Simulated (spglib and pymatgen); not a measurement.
```cif
data_Ba6Ce6O18
_chemical_formula_sum 'Ba6 Ce6 O18'
_space_group_name_H-M_alt 'R-3c :H'
_space_group_IT_number 167
_space_group_name_Hall '-R 3 2"c'
_cell_length_a 6.28686
_cell_length_b 6.28686
_cell_length_c 15.11378
_cell_angle_alpha 90.000
_cell_angle_beta 90.000
_cell_angle_gamma 120.000
loop_
_atom_site_label
_atom_site_type_symbol
_atom_site_symmetry_multiplicity
_atom_site_Wyckoff_symbol
_atom_site_fract_x
_atom_site_fract_y
_atom_site_fract_z
_atom_site_occupancy
Ba1 Ba 6 a 0.00000 0.00000 0.25000 1
Ce1 Ce 6 b 0.00000 0.00000 0.00000 1
O1 O 18 e 0.56744 0.56744 0.25000 1
```

Question: Treat the ions as point charges Ba +2, Ce +4, O -2: what are the Madelung potentials and the lattice sum per formula unit?

Answer: Ewald energy -160.10 eV per BaCeO3 (-15447 kJ/mol). Potentials: Ba (6a) -18.32 V, Ce (6b) -39.40 V, O (18e) 20.99 V (zero of potential: the cell average). This is the point-charge term alone, without repulsion, polarisation or covalency.

Structure: Materials Project mp-4900, relaxed with DFT. Analysis: spglib and pymatgen, 0.01 Å.
